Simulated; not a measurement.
# GeH2 (model cell, started as rutile): following an unstable mode, part 2 of 2

Which phase does GeH2 (model cell, started as rutile) fall into along its unstable mode, and how much energy does it gain?

DFT PBEsol, scalar-relativistic, plane waves, PAW.

So far, highest frequency on the path or at a solved wavevector (cm⁻¹): step 2 (response at finite wavevector) 1121. Also lowest frequency on the path (cm⁻¹): step 2 -829.

The structure was built from a prototype and need not be the compound's stable phase.

**4. The mode frozen in, largest atomic shift 0.45 Å**

The atoms are moved along the unstable eigenvector, the largest shift by 0.45 Å, with the cell fixed.

Input file input.yaml:

```yaml
crystal:
  lattice:
    - [4.3161536403, 0.0, 0.0]
    - [0.0, 4.3161536403, 0.0]
    - [0.0, 0.0, 6.5002619433]
  atoms:
    - { symbol: Ge, position: [0.000268108, -0.000268108, 0.0] }
    - { symbol: Ge, position: [-0.000268108, 0.000268108, 0.5] }
    - { symbol: Ge, position: [0.499731892, 0.499731892, 0.25] }
    - { symbol: Ge, position: [0.500268108, 0.500268108, 0.75] }
    - { symbol: H, position: [0.3131691561, 0.3060848843, 0.069148027] }
    - { symbol: H, position: [0.3060848843, 0.3131691561, 0.430851973] }
    - { symbol: H, position: [0.6939151157, 0.6868308439, -0.069148027] }
    - { symbol: H, position: [0.6868308439, 0.6939151157, 0.569148027] }
    - { symbol: H, position: [0.8060848843, 0.1868308439, 0.319148027] }
    - { symbol: H, position: [0.8131691561, 0.1939151157, 0.680851973] }
    - { symbol: H, position: [0.1868308439, 0.8060848843, 0.180851973] }
    - { symbol: H, position: [0.1939151157, 0.8131691561, 0.819148027] }
kpoints:
  mp_grid: { grid: [8, 8, 6] }
hamiltonian:
  xc: pbesol
scf:
  occupations: { method: methfessel_paxton, width: 0.15 }
output:
  forces: true
  stress: true
  eigenvalues: true
```

Started as:

```sh
dft run input.yaml --threads 8 --pin off --max-ram 14336MiB --backend cpu --events-out ev --progress --plain --runs-dir out
```

Numbers of over 12 decimals in the logs are rounded to 6 here.

What it wrote:

```text
[...]
Crystal: 12 atoms, lattice volume = 121.095 Å³
Basis set: ecut = 420 eV, 2333 PW (Γ), exchange–correlation on 60×60×90 points (8 copies of the dense FFT grid, shifted against one another)
Bands: 44, of which v1, the nominal top of the filled ones, is band 32 counted from 1 (31 counted from 0)
Symmetry: 8 space group operations
[...]
k-points: 60 of 384 (time reversal used)
[...]
k-point 0: bands = [... 28 lower, 3.2071, 3.2071, 4.7051, 6.4347, 8.4110, 9.0218, 9.1447, 9.6808, ... 8 higher]
  k-point 1: bands = [... 28 lower, 2.9031, 4.3113, 4.4284, 6.7487, 8.0555, 9.1133, 9.6198, 9.6702, ... 8 higher]
  k-point 2: bands = [... 28 lower, 2.3993, 3.6024, 5.5835, 7.2939, 8.2354, 9.2015, 9.3645, 9.5056, ... 8 higher]
  k-point 59: bands = [... 28 lower, 4.2520, 4.2520, 4.2520, 4.2520, 8.4568, 8.4568, 8.4568, 8.4568, ... 8 higher]
[key lines of the parts left out:]
SCF converged after 8 iterations
Free energy (F): -17134.160201 eV
Fermi energy:    6.999713 eV
P = ⅓ Tr σ = 6.1297 GPa (61.297 kbar)
```

Run time: 3.6 s. Hardware: 8 threads of Arm Neoverse V2, shared host; peak memory 0.6 GiB; 26 s of CPU time.

This step gave:

| Property | Result |
| --- | --- |
| pressure | 6.130 GPa |
| energy from the undistorted cell | -55.48 meV/atom |

The energy, extrapolated to zero smearing, is -55.48 meV/atom against the undistorted cell.

The run ends at a pressure of 6.13 GPa, with forces up to 0.58 eV/Å.

**5. Energy along the mode, all amplitudes (two of the runs are shown above)**

An imaginary frequency means negative curvature, so the energy should fall and then rise again as anharmonic terms take over.

Numbers from this step:

| Property | Result |
| --- | --- |
| depth at the lowest point sampled | 55.48 meV/atom |
| largest atomic shift at that point | 0.45 Å |

Table of energy from the parent by largest atomic shift:

```
largest atomic shift (Å)  energy from the parent (meV/atom)
                   0.000                                  0
                   0.040                              -1.41
                   0.080                              -5.70
                   0.140                              -16.2
                   0.220                              -34.3
                   0.320                              -53.7
                   0.450                              -55.5
                   0.600                               13.5
```

Displacement at unit largest shift by atom:

```
atom  x (Å)  y (Å)  z (Å)  size
 Ge1   0.00   0.00   0.00  0.00
 Ge2   0.00   0.00   0.00  0.00
 Ge3   0.00   0.00   0.00  0.00
 Ge4   0.00   0.00   0.00  0.00
  H5   0.03  -0.03   1.00  1.00
  H6  -0.03   0.03  -1.00  1.00
  H7   0.03  -0.03  -1.00  1.00
  H8  -0.03   0.03   1.00  1.00
  H9  -0.03  -0.03   1.00  1.00
 H10   0.03   0.03  -1.00  1.00
 H11  -0.03  -0.03  -1.00  1.00
 H12   0.03   0.03   1.00  1.00
```

The lowest of the steps tried is at 0.45 Å, 55.5 meV/atom below the parent; the bottom of the well need not coincide with a step.

**6. Relaxing from the distorted cell**

Starting from the lowest point found, all atoms and the cell are let go, so that strain and other modes of the same symmetry can join in.

input.yaml, as its differences from that of step 4:

```diff
@@ -28 +28,6 @@
   eigenvalues: true
+relax:
+  adjacent_minimum: "off"
+  f_tol: 0.002
+  max_steps: 120
+  cell: { stress_tol: 0.03 }
```

What it wrote:

```text
[...]
Crystal: 12 atoms, lattice volume = 121.095 Å³
Basis set: ecut = 420 eV, 2333 PW (Γ), exchange–correlation on 60×60×90 points (8 copies of the dense FFT grid, shifted against one another)
Bands: 44, of which v1, the nominal top of the filled ones, is band 32 counted from 1 (31 counted from 0)
Symmetry: 8 space group operations
[...]
k-points: 60 of 384 (time reversal used)
[...]
SCF iter   1: F=—  HF=-17134.179644 eV  |F-HF|=—  |Δ(HF+E_count)|=         —  Δρ=6.99e-3  dr2=5.38e-2  ethr=1.77e-3  ⟨swp⟩=5.9  Hψ=10271  notcnv=0  defer=29
[...]
SCF iter   8: F=-17134.160201 eV  HF=-17134.160201 eV  |F-HF|=2.81e-9  |Δ(HF+E_count)|=   2.53e-7  S|Δr|=    0.00e0  Δρ=1.43e-6  dr2=2.24e-9  ethr=1.56e-10  ⟨swp⟩=8.8  Hψ=10741  notcnv=0
SCF 1 converged in 8 iterations: F = -17134.160201 eV  dr2 = 2.24e-9
[...]
relax step   1: F+E_penalty+E_count = -17134.16020072 eV  Δ(F+E_penalty+E_count) = +0.000e0 eV  max|allowed force component| = 4.117e-1 eV/Å  Δτ_max = 0.0000 Å  P = +6.130 GPa  Ω = 121.095 Å³  (8 SCF iters, dr2 threshold 1.00e-7 eV, accepted)
Crystal: 12 atoms, lattice volume = 128.215 Å³
Basis set: ecut = 420 eV, 2519 PW (Γ), exchange–correlation on 60×60×90 points (8 copies of the dense FFT grid, shifted against one another)
[...]
SCF iter   6: F=-17134.525731 eV  HF=-17134.525731 eV  |F-HF|=3.23e-8  |Δ(HF+E_count)|=   8.07e-8  S|Δr|=    0.00e0  Δρ=7.63e-6  dr2=7.54e-8  ethr=1.87e-9  ⟨swp⟩=6.0  Hψ=11184  notcnv=0
SCF 2 converged in 6 iterations: F = -17134.525731 eV  dr2 = 7.54e-8
[...]
relax step   2: F+E_penalty+E_count = -17134.52573067 eV  Δ(F+E_penalty+E_count) = -3.655e-1 eV  max|allowed force component| = 1.929e-1 eV/Å  Δτ_max = 0.0395 Å  P = +1.881 GPa  Ω = 128.215 Å³  energy of the carried Pulay correction = -5.785e-3 eV  (6 SCF iters, dr2 threshold 1.20e-6 eV, accepted)
Crystal: 12 atoms, lattice volume = 133.199 Å³
Basis set: ecut = 420 eV, 2599 PW (Γ), exchange–correlation on 60×60×90 points (8 copies of the dense FFT grid, shifted against one another)
[...]
SCF iter   6: F=-17134.670354 eV  HF=-17134.670354 eV  |F-HF|=5.45e-8  |Δ(HF+E_count)|=   1.98e-7  S|Δr|=    0.00e0  Δρ=1.03e-5  dr2=1.16e-7  ethr=1.87e-9  ⟨swp⟩=5.0  Hψ=10025  notcnv=0
SCF 3 converged in 6 iterations: F = -17134.670354 eV  dr2 = 1.16e-7
relax step   3: F+E_penalty+E_count = -17134.67035426 eV  Δ(F+E_penalty+E_count) = -1.446e-1 eV  max|allowed force component| = 1.236e-1 eV/Å  Δτ_max = 0.0750 Å  P = -0.178 GPa  Ω = 133.199 Å³  energy of the carried Pulay correction = -9.642e-3 eV  (6 SCF iters, dr2 threshold 1.20e-6 eV, accepted)
[... from here on, the SCF cycles and remarks between the steps are left out ...]
relax step   4: F+E_penalty+E_count = -17134.83310577 eV  Δ(F+E_penalty+E_count) = -1.628e-1 eV  max|allowed force component| = 1.148e-1 eV/Å  Δτ_max = 0.2000 Å  P = -0.095 GPa  Ω = 140.339 Å³  energy of the carried Pulay correction = -1.491e-2 eV  (6 SCF iters, dr2 threshold 9.55e-7 eV, accepted)
relax step   5: F+E_penalty+E_count = -17134.88922811 eV  Δ(F+E_penalty+E_count) = -5.612e-2 eV  max|allowed force component| = 9.276e-2 eV/Å  Δτ_max = 0.1658 Å  P = -1.248 GPa  Ω = 142.197 Å³  energy of the carried Pulay correction = -1.624e-2 eV  (6 SCF iters, dr2 threshold 9.64e-7 eV, accepted)
relax step   6: F+E_penalty+E_count = -17134.89788072 eV  Δ(F+E_penalty+E_count) = -8.653e-3 eV  max|allowed force component| = 8.139e-2 eV/Å  Δτ_max = 0.0565 Å  P = +0.632 GPa  Ω = 139.607 Å³  energy of the carried Pulay correction = -1.439e-2 eV  (5 SCF iters, dr2 threshold 1.20e-6 eV, accepted)
relax step   7: F+E_penalty+E_count = -17134.91597178 eV  Δ(F+E_penalty+E_count) = -1.809e-2 eV  max|allowed force component| = 6.816e-3 eV/Å  Δτ_max = 0.0374 Å  P = +0.002 GPa  Ω = 140.320 Å³  energy of the carried Pulay correction = -1.490e-2 eV  (5 SCF iters, dr2 threshold 1.20e-6 eV, accepted)
relax step   8: F+E_penalty+E_count = -17134.91676451 eV  Δ(F+E_penalty+E_count) = -7.927e-4 eV  max|allowed force component| = 1.790e-3 eV/Å  Δτ_max = 0.0040 Å  P = +0.006 GPa  Ω = 139.981 Å³  energy of the carried Pulay correction = -1.466e-2 eV  (5 SCF iters, dr2 threshold 9.36e-8 eV, accepted)
relax step   9: F+E_penalty+E_count = -17134.91680329 eV  Δ(F+E_penalty+E_count) = -3.879e-5 eV  max|allowed force component| = 1.448e-3 eV/Å  Δτ_max = 0.0021 Å  P = +0.012 GPa  Ω = 139.937 Å³  energy of the carried Pulay correction = -1.462e-2 eV  (6 SCF iters, accepted)
relax step  10: F+E_penalty+E_count = -17134.94650377 eV  Δ(F+E_penalty+E_count) = -2.970e-2 eV  max|allowed force component| = 1.146e-3 eV/Å  Δτ_max = 0.0000 Å  P = +0.240 GPa  Ω = 139.937 Å³  stress off target by 4.80e-1 GPa  SCF on the basis re-selected at this cell (its energy is not comparable with the rows above)  (7 SCF iters)
relax step  11: F+E_penalty+E_count = -17134.94760251 eV  Δ(F+E_penalty+E_count) = -1.099e-3 eV  max|allowed force component| = 1.583e-2 eV/Å  Δτ_max = 0.0082 Å  P = +0.107 GPa  Ω = 141.260 Å³  energy of the carried Pulay correction = -9.582e-4 eV  (4 SCF iters, dr2 threshold 5.75e-7 eV, accepted)
relax step  12: F+E_penalty+E_count = -17134.94763531 eV  Δ(F+E_penalty+E_count) = -3.279e-5 eV  max|allowed force component| = 1.903e-3 eV/Å  Δτ_max = 0.0097 Å  P = +0.013 GPa  Ω = 141.624 Å³  energy of the carried Pulay correction = -1.226e-3 eV  (5 SCF iters, dr2 threshold 6.12e-8 eV, accepted)
[...]
SCF iter   6: F=-17134.948869 eV  HF=-17134.948869 eV  |F-HF|=7.28e-12  |Δ(HF+E_count)|=  7.28e-12  S|Δr|=    0.00e0  Δρ=6.38e-8  dr2=6.53e-12  ethr=1.00e-12  ⟨swp⟩=4.0  Hψ=7440  notcnv=0
SCF 13 converged in 6 iterations: F = -17134.948869 eV  dr2 = 6.53e-12
relax step  13: F+E_penalty+E_count = -17134.94886929 eV  Δ(F+E_penalty+E_count) = -1.234e-3 eV  max|allowed force component| = 1.850e-3 eV/Å  Δτ_max = 0.0000 Å  P = +0.011 GPa  Ω = 141.624 Å³  stress off target by 2.39e-2 GPa  SCF on the basis re-selected at this cell (its energy is not comparable with the rows above)  (6 SCF iters)
[...]
SCF converged after 6 iterations
[...]
Free energy (F): -17134.948869 eV
[...]
Internal energy: -17134.948874 eV  (E = F + TS)
E sigma→0 (E₀):  -17134.948870 eV
Entropy (-TS):   0.000004 eV (0.000 meV/atom)
Fermi energy:    5.203352 eV
Step filling:    the computed levels leave a gap of 0.8770 eV = 5.8 smearing widths at the electron count; against every level under it full and every level over it empty, smearing changes F+E_penalty+E_count by +2.43e-4 meV and its σ→0 estimate by -8.77e-4 meV
[...]
--- Forces (eV/Å), atoms counted from 1 ---
  atom   1  Ge     0.00091225    -0.00091225    -0.00000000
  atom   2  Ge    -0.00091225     0.00091225     0.00000000
  atom   3  Ge    -0.00091225    -0.00091225     0.00000000
  atom   4  Ge     0.00091225     0.00091225    -0.00000000
  atom   5  H      0.00184983     0.00060404    -0.00153782
  atom   6  H      0.00060404     0.00184983     0.00153782
  atom   7  H     -0.00060404    -0.00184983     0.00153782
  atom   8  H     -0.00184983    -0.00060404    -0.00153782
  atom   9  H      0.00060404    -0.00184983    -0.00153782
  atom  10  H      0.00184983    -0.00060404     0.00153782
  atom  11  H     -0.00184983     0.00060404     0.00153782
  atom  12  H     -0.00060404     0.00184983    -0.00153782
  max |Σ_I F_I| component: 2.78e-17 eV/Å
--- Stress (GPa, compression-positive) ---
        0.004466       0.000000      -0.000000
        0.000000       0.004466       0.000000
       -0.000000       0.000000       0.023907
  P = ⅓ Tr σ = 0.0109 GPa (0.109 kbar)
--- Band table (eV; the first three rows and the last of 60) ---
  k-point 0: bands = [... 28 lower, 2.4500, 2.6938, 2.6938, 4.4830, 6.0975, 7.0570, 7.0570, 7.9878, ... 8 higher]
  k-point 1: bands = [... 28 lower, 1.9913, 2.3364, 3.5040, 4.5414, 6.0900, 6.5835, 7.5856, 7.9864, ... 8 higher]
  k-point 2: bands = [... 28 lower, 1.4639, 1.9937, 4.2966, 4.6774, 6.3012, 6.3244, 7.3533, 7.6054, ... 8 higher]
  k-point 59: bands = [... 28 lower, 2.4635, 2.4635, 2.4635, 2.4635, 6.1011, 6.1011, 6.1011, 6.1011, ... 8 higher]
--- Relaxed structure (11 steps of the walk, 11 accepted, 2 SCFs on fresh bases) ---
  F+E_penalty+E_count = -17134.94886929 eV   max|allowed force component| = 1.850e-3 eV/Å   (the final SCF, on the basis selected at the relaxed cell)
  cell:  # Å, volume = 141.6241 Å³
    - [4.406608, 0, 0.0]
    - [0, 4.406608, 0]
    - [0.0, 0, 7.293369]
  atoms:
    - { symbol: Ge, position: [0.024676, -0.024676, 1.9876238836963675e-19] }
    - { symbol: Ge, position: [-0.024676, 0.024676, 0.500000] }
    - { symbol: Ge, position: [0.475324, 0.475324, 0.250000] }
    - { symbol: Ge, position: [0.524676, 0.524676, 0.750000] }
    - { symbol: H, position: [0.361306, 0.205063, 0.104560] }
    - { symbol: H, position: [0.205063, 0.361306, 0.395440] }
    - { symbol: H, position: [0.794937, 0.638694, -0.104560] }
    - { symbol: H, position: [0.638694, 0.794937, 0.604560] }
    - { symbol: H, position: [0.705063, 0.138694, 0.354560] }
    - { symbol: H, position: [0.861306, 0.294937, 0.645440] }
    - { symbol: H, position: [0.138694, 0.705063, 0.145440] }
    - { symbol: H, position: [0.294937, 0.861306, 0.854560] }
```

The job ended after 51 s (8 threads; peak memory 0.73 GiB; 6.6 min of CPU time).

Step by step:

```
step  energy less that of the first step (eV)  largest force component (eV/Å)  pressure (GPa)  volume (Å³)
   1                                   0.0000                          0.4117            6.13       121.09
   2                                  -0.3655                          0.1929            1.88       128.21
   3                                  -0.5102                          0.1236           -0.18       133.20
   4                                  -0.6729                          0.1148           -0.09       140.34
   5                                  -0.7290                          0.0928           -1.25       142.20
   6                                  -0.7377                          0.0814            0.63       139.61
   7                                  -0.7558                          0.0068            0.00       140.32
   8                                  -0.7566                          0.0018            0.01       139.98
   9                                  -0.7566                          0.0014            0.01       139.94
 10*                                  -0.7863                          0.0011            0.24       139.94
  11                                  -0.7874                          0.0158            0.11       141.26
  12                                  -0.7874                          0.0019            0.01       141.62
 13*                                  -0.7887                          0.0019            0.01       141.62
```

Relaxation steps marked * repeat the geometry before them on a plane-wave basis chosen anew for their cell, so energy and pressure can jump there.

Forces are held to the 8 operations that the run works with; a distortion that breaks them can't arise in this run.

```
     cell as run  before  after   change
           a (Å)   4.316  4.407   +2.1 %
           b (Å)   4.316  4.407   +2.1 %
           c (Å)   6.500  7.293  +12.2 %
volume (Å³/atom)   10.09  11.80  +17.0 %
```

The atoms that moved most (Å, as changes of fractional coordinates times the final cell):

```
atom      dx      dy      dz  length
  H9  -0.445  -0.212   0.258   0.557
 H11  -0.212  -0.445  -0.258   0.557
  H5   0.212  -0.445   0.258   0.557
  H6  -0.445   0.212  -0.258   0.557
  H7   0.445  -0.212  -0.258   0.557
  H8  -0.212   0.445   0.258   0.557
 H10   0.212   0.445  -0.258   0.557
 H12   0.445   0.212   0.258   0.557
```

The relaxed structure:

```
Ge H
1.0
     4.40661    0.00000    0.00000
     0.00000    4.40661    0.00000
     0.00000    0.00000    7.29337
Ge H
4 8
Direct
  0.02468 0.97532 0.00000
  0.97532 0.02468 0.50000
  0.47532 0.47532 0.25000
  0.52468 0.52468 0.75000
  0.36131 0.20506 0.10456
  0.20506 0.36131 0.39544
  0.79494 0.63869 0.89544
  0.63869 0.79494 0.60456
  0.70506 0.13869 0.35456
  0.86131 0.29494 0.64544
  0.13869 0.70506 0.14544
  0.29494 0.86131 0.85456
```

Numbers from this step:

```
pressure          : 0.01095 GPa
volume per atom   : 11.80 Å³
gap on the k-mesh : 0.8770 eV
```

The distorted start has space group P4_32_12; the relaxation ends in P4_32_12.

**7. Outcome**

- unstable mode of the parent: q = (0, 0, -0.5), 828i cm⁻¹
- depth at the lowest point sampled: 55.5 meV/atom
- largest atomic shift at that point: 0.45 Å
- space group reached (within 0.01 Å): P4_32_12
- energy gained over the parent (first relaxation, on the mesh of the frozen mode): 121 meV/atom
- volume per atom, phase reached: 11.8 Å³
- gap on the k-mesh, phase reached: 0.877 eV

Along this mode the structure falls into P4_32_12, 121 meV/atom below the parent. At the parent's cell the well is 55.48 meV/atom deep on the steps tried, with its lowest point at a shift of 0.45 Å. Relaxing atoms and cell changes the gain by +65.72 meV/atom against the lowest step (energies at zero smearing). The modes of the phase reached were not computed on this path. Of the 6 patterns followed to their end from this parent, this one reaches the lowest energy. Each path keeps the symmetry of its pattern, so a lower phase may lie along a pattern not tried. The q mesh stands for a supercell only 6.5 Å across, so branches between the solved wavevectors are rough. With no gap, or one that is small against the smearing, the frequencies hang on the k mesh and the smearing, most of all near Kohn anomalies. The volume moved by more than a tenth on the k mesh of the start, so the energy gain is rough. The starting cell was built on a prototype and not taken from a measurement, so the phase need not exist.

[Logs are printed without paths, hosts, clocks, repeated set-up lines and the standing remarks that a program may print on its own settings, such as how far it seeks lower states.]

[Hosts, paths, dates, database ids (printed as entryN), source tags and the programs' standing remarks are cut or masked in the printed files.]
